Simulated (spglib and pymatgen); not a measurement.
**YLu₃ in P6₃/mmc**

Space group P6₃/mmc (No. 194); a = 7.042 Å, b = 7.042 Å, c = 5.689 Å, α = 90.00°, β = 90.00°, γ = 120.00°

```tsv
atom	site	symmetry	x	y	z
Y	2d	-6m2	0.6667	0.3333	0.2500
Lu	6h	mm2	0.1648	0.3296	0.2500
```

Q: How many optical modes are there at Γ, of which symmetry, and which show in IR and Raman spectra?

A: Point group 6/mmm, 8 atoms in the primitive cell, 24 modes. Γ = A1g + A2g + 2B1g + E1g + 3E2g + 2A2u + B1u + B2u + 3E1u + E2u. Acoustic: A2u + E1u. IR active: A2u + 2E1u. Raman active: A1g + E1g + 3E2g. Silent: A2g + 2B1g + B1u + B2u + E2u. (Labels as in phonopy's character tables, standard setting.)

Q: Which tensor components does the point group allow?

A: 
```
Property                                                                               Result
------------------------  -------------------------------------------------------------------
Point group                                                                             6/mmm
Centre of inversion                                                                       yes
Chiral (Sohncke) group                                                                     no
Spontaneous polarisation                                                            forbidden
Dielectric tensor                                       2 independent; non-zero ε11, ε22, ε33
Piezoelectric tensor                                                                 all zero
Elastic tensor            5 independent; non-zero C11, C12, C13, C22, C23, C33, C44, C55, C66
```

(Cartesian frame: a along x, b in the xy plane; Voigt indices.)

Coordinates from mp-865596 of the Materials Project (computed, not measured). By spglib and pymatgen, symprec 0.01 Å.
